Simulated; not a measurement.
DFT, PBE, plane waves, the program's default PAW files: LiScF4, atoms displaced (from the phase in space group 88, mp-559598) (Li2F8Sc2), 12 atoms. Basis and mesh were picked for this test and aren't claimed converged.

| Item | Result |
|---|---|
| cell | 6.22, 6.22, 6.22 Å; 132, 132, 70.2° |
| distance to the nearest atom | 1.86 to 2.07 Å |
| task | single point |
| k mesh | 4×4×6 |
| hamiltonian.xc | pbe |
| kind of files | paw |
| scf.occupations.method | fermi_dirac |
| scf.occupations.width | 0.05 eV |
| output.forces | true |
| binding of workers (--pin) | off |
| k-point pools (--kpoint-pools) | 1 |
| memory maximum (--max-ram) | 8GiB |
| accuracy | medium (default) |
| basis.precision | auto (default) |
| basis.xc_grid | 2 (default) |
| scf.eigensolver.kind | auto (default) |
| scf.mixing.algorithm | auto (default) |
| scf.mixing.preconditioner | auto (default) |
| scf.convergence.dr2_threshold | 1.30197e-07 (default) |
| scf.lower_state_search | light (default) |
| k-points after symmetry | 52 |
| bands at the start | 54 |
| electrons | 84 |
| plane waves at Γ | 2549 |
| cutoff (eV) | 420 |
| FFT grid | 45×45×45 |
| symmetry operations | 1 |

One run each. The counts of a restarted run leave out the earlier run.

All on 4 threads. Base settings, kept where nothing else is said: earlier_run = none (default) (scf.initial_density.chi_scale, scf.initial_density.normalization, checkpoint.read, checkpoint.density_extrapolation, kpoints.initial_grid not set). The settings tried:
- kpoints.initial_grid = auto
- checkpoint.read = first.ck, earlier_run = first_atom_moved_ang=0.1 orbitals_saved=false
- checkpoint.read = first.ck, earlier_run = first_atom_moved_ang=0.1 orbitals_saved=false, checkpoint.density_extrapolation = none
- checkpoint.read = first.ck, earlier_run = first_atom_moved_ang=0.03 orbitals_saved=true, checkpoint.density_extrapolation = none
- checkpoint.read = first.ck, earlier_run = first_atom_moved_ang=0.1 orbitals_saved=false, checkpoint.density_extrapolation = follow_atoms
- scf.initial_density.chi_scale = 0.1
- the base settings
- checkpoint.read = first.ck, earlier_run = first_atom_moved_ang=0 orbitals_saved=false hamiltonian.xc=lda
- checkpoint.read = first.ck, earlier_run = first_atom_moved_ang=0.3 orbitals_saved=false
- checkpoint.read = first.ck, earlier_run = first_atom_moved_ang=0 orbitals_saved=true scf.convergence.dr2_threshold=0.001
- scf.initial_density.chi_scale = 0, scf.initial_density.normalization = cell
- checkpoint.read = first.ck, earlier_run = first_atom_moved_ang=0 orbitals_saved=false scf.convergence.dr2_threshold=0.001
- checkpoint.read = first.ck, earlier_run = first_atom_moved_ang=0.03 orbitals_saved=false
- checkpoint.read = first.ck, earlier_run = first_atom_moved_ang=0 orbitals_saved=false kpoints.mp_grid.grid=2×2×3

### Question
Which settings need the fewest SCF iterations (all cycles of the run, searches included), which the most, and do any fail to converge?

### Answer
Fewest SCF iterations (all cycles of the run, searches included): checkpoint.read = first.ck, earlier_run = first_atom_moved_ang=0 orbitals_saved=false scf.convergence.dr2_threshold=0.001 (2); checkpoint.read = first.ck, earlier_run = first_atom_moved_ang=0 orbitals_saved=true scf.convergence.dr2_threshold=0.001 (2); checkpoint.read = first.ck, earlier_run = first_atom_moved_ang=0 orbitals_saved=false kpoints.mp_grid.grid=2×2×3 (2). Most among those that reach the base run's result: scf.initial_density.chi_scale = 0.1 (10); checkpoint.read = first.ck, earlier_run = first_atom_moved_ang=0.1 orbitals_saved=false, checkpoint.density_extrapolation = none (9); scf.initial_density.chi_scale = 0, scf.initial_density.normalization = cell (9); kpoints.initial_grid = auto (8); checkpoint.read = first.ck, earlier_run = first_atom_moved_ang=0 orbitals_saved=false hamiltonian.xc=lda (8); checkpoint.read = first.ck, earlier_run = first_atom_moved_ang=0.03 orbitals_saved=true, checkpoint.density_extrapolation = none (8); checkpoint.read = first.ck, earlier_run = first_atom_moved_ang=0.3 orbitals_saved=false (8); checkpoint.read = first.ck, earlier_run = first_atom_moved_ang=0.1 orbitals_saved=false, checkpoint.density_extrapolation = follow_atoms (7); checkpoint.read = first.ck, earlier_run = first_atom_moved_ang=0.1 orbitals_saved=false (7). All converged.

```
setting                                                                                                                                   SCF iterations (all cycles of the run, searches included)  applications of H to a band        end
----------------------------------------------------------------------------------------------------------------------------------------  ---------------------------------------------------------  ---------------------------  ---------
checkpoint.read = first.ck, earlier_run = first_atom_moved_ang=0 orbitals_saved=false scf.convergence.dr2_threshold=0.001                                                                         2                        25817  converged
checkpoint.read = first.ck, earlier_run = first_atom_moved_ang=0 orbitals_saved=true scf.convergence.dr2_threshold=0.001                                                                          2                        15666  converged
checkpoint.read = first.ck, earlier_run = first_atom_moved_ang=0 orbitals_saved=false kpoints.mp_grid.grid=2×2×3                                                                                  2                        26844  converged
the base settings                                                                                                                                                                                 6                        39320  converged
checkpoint.read = first.ck, earlier_run = first_atom_moved_ang=0.03 orbitals_saved=false                                                                                                          6                        42393  converged
checkpoint.read = first.ck, earlier_run = first_atom_moved_ang=0.1 orbitals_saved=false                                                                                                           7                        47114  converged
checkpoint.read = first.ck, earlier_run = first_atom_moved_ang=0.1 orbitals_saved=false, checkpoint.density_extrapolation = follow_atoms                                                          7                        47114  converged
checkpoint.read = first.ck, earlier_run = first_atom_moved_ang=0.3 orbitals_saved=false                                                                                                           8                        50723  converged
checkpoint.read = first.ck, earlier_run = first_atom_moved_ang=0.03 orbitals_saved=true, checkpoint.density_extrapolation = none                                                                  8                        50848  converged
checkpoint.read = first.ck, earlier_run = first_atom_moved_ang=0 orbitals_saved=false hamiltonian.xc=lda                                                                                          8                        50111  converged
kpoints.initial_grid = auto                                                                                                                                                                       8                        32254  converged
scf.initial_density.chi_scale = 0, scf.initial_density.normalization = cell                                                                                                                       9                        51059  converged
checkpoint.read = first.ck, earlier_run = first_atom_moved_ang=0.1 orbitals_saved=false, checkpoint.density_extrapolation = none                                                                  9                        50483  converged
scf.initial_density.chi_scale = 0.1                                                                                                                                                              10                        54167  converged
```

Keys are those of the program.
